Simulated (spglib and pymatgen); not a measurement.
```yaml
crystal:
  lattice:
    - [0.00000, 5.20123, 5.20123]
    - [5.20123, 0.00000, 5.20123]
    - [5.20123, 5.20123, 0.00000]
  atoms:
    - { symbol: K, position: [0.75000, 0.75000, 0.75000] }
    - { symbol: K, position: [0.25000, 0.25000, 0.25000] }
    - { symbol: Li, position: [0.50000, 0.50000, 0.50000] }
    - { symbol: Y, position: [0.00000, 0.00000, 0.00000] }
    - { symbol: Cl, position: [0.74701, 0.25299, 0.25299] }
    - { symbol: Cl, position: [0.25299, 0.74701, 0.74701] }
    - { symbol: Cl, position: [0.25299, 0.74701, 0.25299] }
    - { symbol: Cl, position: [0.74701, 0.25299, 0.74701] }
    - { symbol: Cl, position: [0.25299, 0.25299, 0.74701] }
    - { symbol: Cl, position: [0.74701, 0.74701, 0.25299] }
```

Compute the reciprocal basis b1, b2, b3 (a_i·b_j = 2π δ_ij).

rows in 1/Å:
```
-0.6040   0.6040   0.6040
 0.6040  -0.6040   0.6040
 0.6040   0.6040  -0.6040
```

Zone volume 0.8814 Å⁻³.

Reduce the Γ-centred 4×4×4 Monkhorst–Pack mesh by symmetry and time reversal: how many points are left?

8 of 64.

Structure: Materials Project mp-1110863, relaxed with DFT. Worked out with spglib and pymatgen to 0.01 Å.
